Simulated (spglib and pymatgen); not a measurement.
This cell was written in a non-standard basis with a shifted origin.

```cif
data_CeI6NaRb2
_chemical_formula_sum 'Ce1 I6 Na1 Rb2'
_space_group_name_H-M_alt 'P 1'
_space_group_IT_number 1
_cell_length_a 12.52125
_cell_length_b 8.85385
_cell_length_c 15.33533
_cell_angle_alpha 150.000
_cell_angle_beta 114.095
_cell_angle_gamma 45.000
loop_
_space_group_symop_operation_xyz
  'x, y, z'
loop_
_atom_site_label
_atom_site_type_symbol
_atom_site_fract_x
_atom_site_fract_y
_atom_site_fract_z
_atom_site_occupancy
Ce1 Ce 0.19363 0.10216 0.13235 1
I1 I 0.44270 0.10216 0.13235 1
I2 I 0.44270 0.60402 0.13235 1
I3 I 0.94456 0.60030 0.13235 1
I4 I 0.94456 0.10216 0.13235 1
I5 I 0.94456 0.09844 0.63049 1
I6 I 0.44270 0.10588 0.63421 1
Na1 Na 0.69363 0.10216 0.13235 1
Rb1 Rb 0.94363 0.60216 0.63235 1
Rb2 Rb 0.44363 0.60216 0.63235 1
```

Question: Determine the space group and list the independent atoms.

Answer: Cubic, point group m-3m, Pearson symbol cF40; the primitive cell holds 10 atoms. Sites, in one of the equivalent choices of origin:

Space group Fm-3m (No. 225); a = b = c = 12.521 Å, α = β = γ = 90.00°

| atom | site | symmetry | x | y | z |
|---|---|---|---|---|---|
| Rb | 8c | -43m | 0.2500 | 0.2500 | 0.2500 |
| Na | 4b | m-3m | 0.5000 | 0.5000 | 0.5000 |
| Ce | 4a | m-3m | 0.0000 | 0.0000 | 0.0000 |
| I | 24e | 4m.m | 0.0000 | 0.0000 | 0.2491 |

Coordinates from mp-1110771 of the Materials Project (computed, not measured). (spglib and pymatgen; tolerance 0.01 Å.)
